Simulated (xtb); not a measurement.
xtb input:

```bash
xtb mol.xyz --gfn 2 --sp --chrg -1 --uhf 0
```
mol.xyz:
```
4

Si     0.02784394     0.02501039     0.85662652
Cl     1.72423796    -0.87432161    -0.26611920
Cl    -1.62332482    -1.07243222    -0.15152530
Cl    -0.12384345     1.92615704    -0.28781264
```

Problem. Which total energy does the run end on?

Solution. -15.71166 Eh (GFN2-xTB).

It need not be the lowest isomer of its formula. Whether it binds its extra electron was not tested at this geometry.
